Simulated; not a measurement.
A run for the program: R-SVWN5/def2-TZVPPD on C2H3N (SMILES CC#N). Files ending in .json are basis or fitting sets from the Basis Set Exchange.

Input for the program:
```yaml
crystal:
  periodic: [false, false, false]
  atoms:
    - {symbol: C, position_ang: [-0.51670359, 0.88930881, 0.12328223]}
    - {symbol: C, position_ang: [-0.67394099, -0.51083012, 0.47996037]}
    - {symbol: N, position_ang: [-0.79563798, -1.61503025, 0.77600419]}
    - {symbol: H, position_ang: [-0.27109626, 1.46462915, 1.01663131]}
    - {symbol: H, position_ang: [0.28544163, 1.00456342, -0.60607065]}
    - {symbol: H, position_ang: [-1.44185687, 1.27477815, -0.30576215]}
basis:
  gaussian:
    orbitals: def2-TZVPPD.json
hamiltonian:
  xc: {name: SVWN5}
scf: {lower_state_search: off}
```

The head of its log:

```
Functional definition: SVWN5
[...]
these checks for a lower state are left out or cut short: stability, starts, cluster_reference, orbital_swaps, neighbouring_geometries, increment
integrals: 0.04 GiB planned
704 factors; their error is unknown
mean field: 0.48 GiB planned
mean field evaluation 1: about -3572.9938 eV, gradient 6.4e1 eV
mean field evaluation 2: about -3561.5267 eV, gradient 9.1e1 eV
```

Task: Give the final energy of this run.

Result: -131.6276 hartree.
